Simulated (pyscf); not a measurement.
This saddle point was located with ωB97X-D3(BJ)/def2-SVP in PySCF.

```xyz
11

Si    -0.6077     0.3291     0.0016
I      0.1624    -1.3650     1.6301
N      0.8190     0.7521    -0.8514
N     -1.7769    -0.1629    -1.1470
H     -1.4024     1.4062     0.9908
H      0.7748     1.3746    -1.6518
H      1.7282     0.7451    -0.4036
H     -1.5444    -0.8238    -1.8820
H     -2.7620    -0.1838    -0.9070
N     -2.0683     2.0943     1.9674
H     -1.5726     1.6159     2.7522
```
Charge 0, spin multiplicity 3.

Surface: triplet, charge 0. Lowest wavenumbers (cm⁻¹): 1538i, 53, 55, 81, 163.

Name the species on either side of this saddle.

H₂N–SiH(NH₂)–I (SMILES N[SiH](N)I) + NH (SMILES [NH]) [triplet] <-> H₂N–Si•(NH₂)–I (SMILES N[Si](N)I) + NH₂• (SMILES [NH2]), a hydrogen abstraction read from left to right: H–Si broken and H–N formed. At ωB97M-D3(BJ)/def2-TZVP it lies +38.1 kJ/mol from the left side and +47.1 kJ/mol from the right (each side as separated species at their lowest minima found). On the product side the descent ends in a complex (not fully relaxed), 22.2 kJ/mol under the separated species and 71.2 kJ/mol under the saddle at ωB97X-D3(BJ)/def2-TZVP. H₂N–Si•(NH₂)–I + NH₂• also meet on a surface of lower spin, which isn't treated here. One saddle was located; it need not be the lowest between these sides. The angle at the transferred H is 169°. Elements past Kr carry the def2 core potentials, without spin-orbit coupling.
